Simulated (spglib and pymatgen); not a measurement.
Simulated powder pattern, Cu Kα1, λ = 1.54056 Å (kinematic, ideal powder, no thermal factors, no anomalous dispersion; the 14 strongest lines at most, above 1 %, up to 2θ = 90°):

| 2θ (°) | I/Imax (%) |
|---|---|
| 22.98 | 7.0 |
| 35.43 | 12 |
| 38.68 | 100 |
| 40.37 | 94 |
| 41.04 | 21 |
| 47.56 | 11 |
| 57.14 | 25 |
| 63.88 | 8.8 |
| 69.06 | 14 |
| 72.27 | 20 |
| 73.40 | 11 |
| 78.34 | 25 |
| 78.54 | 7.2 |
| 87.28 | 6.0 |

### Question
Pick the candidate that matches the pattern.
A. GaAg2, P-62m (No. 189), a = b = 7.7331 Å, c = 2.9121 Å, α = β = 90.00°, γ = 120.00°
B. Ag2S, P2₁2₁2₁ (No. 19), a = 4.3335 Å, b = 6.9326 Å, c = 7.2969 Å, α = β = γ = 90.00°
C. GaAs, F-43m (No. 216), a = b = c = 5.7502 Å, α = β = γ = 90.00°
D. Ag2S, P2₁/c (No. 14), a = 4.3611 Å, b = 7.4018 Å, c = 8.1496 Å, α = γ = 90.00°, β = 110.39°

### Answer
A, GaAg2, P-62m (No. 189), a = b = 7.7331 Å, c = 2.9121 Å, α = β = 90.00°, γ = 120.00°

Other candidates: Ag2S, DFT-relaxed, Materials Project mp-1095694; Ag2S, DFT-relaxed, Materials Project mp-610517; GaAs, DFT-relaxed, Materials Project mp-2534.

Coordinates from mp-578 of the Materials Project (computed, not measured). (spglib and pymatgen; tolerance 0.01 Å.)
